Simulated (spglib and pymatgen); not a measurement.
Na₂Mg₅(MoO₄)₆: triclinic, a = 7.0543 Å, b = 8.6700 Å, c = 10.4003 Å, α = 106.73°, β = 104.63°, γ = 103.08°.

Question: Give the spacings of the planes (1 -1 2) and (1 -1 3) and the angle between them.

Answer: d(1 -1 2) = 3.635 Å, d(1 -1 3) = 2.732 Å, angle between normals 10.1°; both lie in the zone [-1 -1 0].

Question: Give the spacings of the planes (001) and (101) and the angle between them.

Answer: d(001) = 9.364 Å, d(101) = 4.631 Å, angle between normals 42.4°; both lie in the zone [010].

Question: Compute d for (121) and (1 -1 1) and their interplanar angle.

Answer: d(121) = 2.526 Å, d(1 -1 1) = 4.990 Å, angle between normals 71.2°; both lie in the zone [1 0 -1].

The structure is the DFT-relaxed one (GGA, GGA+U or r2SCAN) of Materials Project entry mp-1221409. (spglib and pymatgen; tolerance 0.01 Å.)
